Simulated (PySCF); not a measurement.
Gas-phase reaction: 2 CF4 = 2 F2 + C2F4

Method: PySCF energies (xtb for GFN2) plus ideal-gas RRHO corrections (1 bar). 'Table' is the NASA 1993 thermochemical table (part measured, part estimated). After a fit of one offset per element over all species, the range-separated, M06-2X, PBE0/def2-QZVP and CCSD(T)/def2-TZVPP enthalpies, where run, lie to one side of the table for C2F4 (-34 kJ/mol): a fault of the table's entry, another state or a shared error of the levels is possible; this was not checked at source. † marks an energy on the PBE0/def2-TZVP geometry and frequencies; other levels use their own. MP2 freezes the core. All species are closed-shell singlets. MP2 isn't extrapolated to the basis-set limit; its ΔH°(298 K) is 1297.6 kJ in def2-SVP and 1257.4 kJ in def2-TZVPP. The harmonic model lacks anharmonicity and excited electronic states, which grow with temperature; levels with a mode under 35 cm⁻¹ are left out. The table's entry may be an old estimate for C2F4 (not checked at source).

```tsv
level	ΔH°(298 K), kJ	minus table	ΔG°(1800 K), kJ
table	1207.7	-	867.7
GFN2-xTB	936.6	-271.1	604.6
HF/def2-TZVP†	1334.5	126.8	1006.0
MP2/def2-SVP†	1297.6	89.9	969.1
PBE/def2-SVP	1184.0	-23.7	851.6
PBE/def2-TZVP†	1124.2	-83.5	795.6
PBE0/def2-SVP†	1262.7	55.0	934.2
r2SCAN/def2-TZVP†	1203.6	-4.1	875.1
LDA/def2-TZVP†	1232.5	24.8	904.0
```
